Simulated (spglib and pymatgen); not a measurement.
```yaml
crystal:
  lattice:
    - [6.50496, 0.00000, 0.00000]
    - [0.00000, 7.07797, 0.00000]
    - [-4.92596, 0.00000, 6.65890]
  atoms:
    - { symbol: La, position: [0.81836, 0.34045, 0.21772] }
    - { symbol: La, position: [0.18164, 0.65955, 0.78228] }
    - { symbol: La, position: [0.18164, 0.84045, 0.28228] }
    - { symbol: La, position: [0.81836, 0.15955, 0.71772] }
    - { symbol: P, position: [0.30787, 0.33653, 0.19545] }
    - { symbol: P, position: [0.69213, 0.66347, 0.80455] }
    - { symbol: P, position: [0.69213, 0.83653, 0.30455] }
    - { symbol: P, position: [0.30787, 0.16347, 0.69545] }
    - { symbol: O, position: [0.32907, 0.39270, 0.02644] }
    - { symbol: O, position: [0.67093, 0.60730, 0.97356] }
    - { symbol: O, position: [0.67093, 0.89270, 0.47356] }
    - { symbol: O, position: [0.32907, 0.10730, 0.52644] }
    - { symbol: O, position: [0.11751, 0.16942, 0.11954] }
    - { symbol: O, position: [0.88249, 0.83058, 0.88046] }
    - { symbol: O, position: [0.88249, 0.66942, 0.38046] }
    - { symbol: O, position: [0.11751, 0.33058, 0.61954] }
    - { symbol: O, position: [0.58131, 0.21473, 0.87131] }
    - { symbol: O, position: [0.41869, 0.78527, 0.12869] }
    - { symbol: O, position: [0.41869, 0.71473, 0.62869] }
    - { symbol: O, position: [0.58131, 0.28527, 0.37131] }
    - { symbol: O, position: [0.19602, 0.00717, 0.75046] }
    - { symbol: O, position: [0.80398, 0.99283, 0.24954] }
    - { symbol: O, position: [0.80398, 0.50717, 0.74954] }
    - { symbol: O, position: [0.19602, 0.49283, 0.25046] }
```

### Question
Convert this structure to an XYZ file.

### Answer

```xyz
24
Lattice="6.5050 0.0000 0.0000 0.0000 7.0780 0.0000 -4.9260 0.0000 6.6589" Properties=species:S:1:pos:R:3 pbc="T T T"
La     4.2509     2.4097     1.4498
La    -2.6719     4.6683     5.2091
La    -0.2089     5.9487     1.8797
La     1.7879     1.1293     4.7792
P      1.0399     2.3819     1.3015
P      0.5391     4.6960     5.3574
P      3.0021     5.9209     2.0280
P     -1.4231     1.1570     4.6309
O      2.0103     2.7795     0.1761
O     -0.4313     4.2985     6.4828
O      2.0316     6.3185     3.1534
O     -0.4526     0.7595     3.5055
O      0.1755     1.1991     0.7960
O      1.4034     5.8788     5.8629
O      3.8664     4.7381     2.5334
O     -2.2874     2.3398     4.1255
O     -0.5106     1.5199     5.8020
O      2.0896     5.5581     0.8569
O     -0.3733     5.0588     4.1864
O      1.9523     2.0191     2.4725
O     -2.4216     0.0507     4.9972
O      4.0006     7.0272     1.6617
O      1.5377     3.5897     4.9911
O      0.0413     3.4882     1.6678
```

Coordinates from mp-3962 of the Materials Project (computed, not measured). Worked out with spglib and pymatgen to 0.01 Å.
